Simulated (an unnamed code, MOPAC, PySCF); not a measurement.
Two conformers of C4H10O (SMILES CCOCC), B3LYP-D3(BJ)/def2-TZVP minima.
Conformer 1 (charge 0, multiplicity 1):
```xyz
15

C      2.3284     0.5508    -0.3679
C      1.2173    -0.3212     0.1755
O     -0.0262     0.2644    -0.1597
C     -1.1382    -0.4749     0.3078
C     -2.4066     0.2369    -0.1101
H      2.2493     0.6399    -1.4522
H      2.2750     1.5515     0.0629
H      3.3017     0.1204    -0.1255
H      1.3012    -0.4197     1.2676
H      1.2783    -1.3347    -0.2473
H     -1.0897    -0.5695     1.4025
H     -1.1107    -1.4929    -0.1074
H     -3.2828    -0.3123     0.2394
H     -2.4595     0.3186    -1.1965
H     -2.4375     1.2427     0.3110
```
Conformer 2 (charge 0, multiplicity 1):
```json
[
 {"atom": "C", "x (Å)": "1.7753", "y (Å)": "0.3220", "z (Å)": "-0.0419"},
 {"atom": "C", "x (Å)": "1.0891", "y (Å)": "-0.9990", "z (Å)": "0.2765"},
 {"atom": "O", "x (Å)": "-0.2340", "y (Å)": "-0.8571", "z (Å)": "0.7644"},
 {"atom": "C", "x (Å)": "-1.2076", "y (Å)": "-0.4576", "z (Å)": "-0.1928"},
 {"atom": "C", "x (Å)": "-1.6951", "y (Å)": "0.9602", "z (Å)": "0.0559"},
 {"atom": "H", "x (Å)": "2.8136", "y (Å)": "0.1438", "z (Å)": "-0.3314"},
 {"atom": "H", "x (Å)": "1.7667", "y (Å)": "0.9764", "z (Å)": "0.8310"},
 {"atom": "H", "x (Å)": "1.2854", "y (Å)": "0.8419", "z (Å)": "-0.8670"},
 {"atom": "H", "x (Å)": "1.6320", "y (Å)": "-1.5198", "z (Å)": "1.0672"},
 {"atom": "H", "x (Å)": "1.0932", "y (Å)": "-1.6493", "z (Å)": "-0.6090"},
 {"atom": "H", "x (Å)": "-2.0453", "y (Å)": "-1.1568", "z (Å)": "-0.1098"},
 {"atom": "H", "x (Å)": "-0.8041", "y (Å)": "-0.5549", "z (Å)": "-1.2073"},
 {"atom": "H", "x (Å)": "-2.4991", "y (Å)": "1.2136", "z (Å)": "-0.6398"},
 {"atom": "H", "x (Å)": "-0.8900", "y (Å)": "1.6851", "z (Å)": "-0.0684"},
 {"atom": "H", "x (Å)": "-2.0802", "y (Å)": "1.0514", "z (Å)": "1.0724"}
]
```

No zero-point or thermal terms.

The state that PM7 reach isn't checked; PM7 holds dispersion and hydrogen-bond terms.

Run with the unnamed code (Gaussian basis) for Hartree–Fock, density functionals and correlated methods; MOPAC for PM7 (differences of heats of formation); PySCF for M06-2X, the dispersion terms. Values without a source in brackets are computed.

**Question.** Give the electronic energy of conformer 2 less that of conformer 1 at the level PM7.

**Answer.** -0.8 kcal/mol

The unnamed code is an electronic-structure program.
